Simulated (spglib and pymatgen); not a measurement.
# Lu₄Ga₁₂Pd: one structure

Lu4Ga12Pd: cubic, a = 8.4536 Å, b = 8.4536 Å, c = 8.4536 Å, α = 90.00°, β = 90.00°, γ = 90.00°.

Question: Compute d for (-1 3 1) and (210) and their interplanar angle.

Answer: d(-1 3 1) = 2.549 Å, d(210) = 3.781 Å, angle between normals 82.3°; both lie in the zone [-1 2 -7].

Question: Compute d for (2 -1 -1) and (-1 2 3) and their interplanar angle.

Answer: d(2 -1 -1) = 3.451 Å, d(-1 2 3) = 2.259 Å, angle between normals 139.8°; both lie in the zone [-1 -5 3].

Question: Compute d for (320) and (302) and their interplanar angle.

Answer: d(320) = 2.345 Å, d(302) = 2.345 Å, angle between normals 46.2°; both lie in the zone [2 -3 -3].

Coordinates from mp-1190231 of the Materials Project (computed, not measured). By spglib and pymatgen, symprec 0.01 Å.
